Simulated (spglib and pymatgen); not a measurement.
Space group P3m1 (No. 156); a = b = 4.1256 Å, c = 6.7238 Å, α = β = 90.00°, γ = 120.00°

```tsv
atom	site	symmetry	x	y	z
Tb	1a	3m.	0.0000	0.0000	0.9838
Zn	1c	3m.	0.6667	0.3333	0.3760
Cu	1b	3m.	0.3333	0.6667	0.6397
As	1b	3m.	0.3333	0.6667	0.2524
As	1c	3m.	0.6667	0.3333	0.7482
```

### Question
Do the factor-group analysis of the Γ-point phonons.

### Answer
Point group 3m, 5 atoms in the primitive cell, 15 modes. Γ = 5A1 + 5E. Acoustic: A1 + E. IR active: 4A1 + 4E. Raman active: 4A1 + 4E. Silent: none. (Labels as in phonopy's character tables, standard setting.)

### Question
Which tensor components does the point group allow?

### Answer
```
Quantity                                                                                              Result
------------------------  ----------------------------------------------------------------------------------
Point group                                                                                               3m
Centre of inversion                                                                                       no
Chiral (Sohncke) group                                                                                    no
Spontaneous polarisation                                                               allowed, components z
Dielectric tensor                                                      2 independent; non-zero ε11, ε22, ε33
Piezoelectric tensor                          4 independent; non-zero d15, d16, d21, d22, d24, d31, d32, d33
Elastic tensor            6 independent; non-zero C11, C12, C13, C14, C22, C23, C24, C33, C44, C55, C56, C66
```

(Cartesian frame: a along x, b in the xy plane; Voigt indices.)

The structure is the DFT-relaxed one (GGA, GGA+U or r2SCAN) of Materials Project entry mp-1217421. (spglib and pymatgen; tolerance 0.01 Å.)
